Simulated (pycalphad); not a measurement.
**Effect of Zn content in Cu-Zn**

Computed with pycalphad from the COST 507 light-alloy database (1999), at 1 atm. No gas phase is included, though pure Zn would boil below 1284 K. The database dates from 1999; later assessments differ in places, in temperatures and in the compounds included. Phase fractions are per mole of atoms. Kinetics are ignored, which matters at the lower temperatures.

```csv
alloy,liquidus (K),first solid,solidus (K),phases at 575 K
Cu-17.62Zn (at.%),1284,fcc,1264,fcc 1.00
Cu-35.25Zn (at.%),1188,fcc,1175,fcc 1.00
Cu-70.5Zn (at.%),1067,CUZN_GAMMA,972,"CUZN_GAMMA 0.73, hcp 0.27"
```

Database names, with the compositions (at.%) that they take in these runs: CUZN_GAMMA: Zn 64-69 Cu 31-36. In Cu-Zn the hcp model also describes the ε phase near CuZn₄.
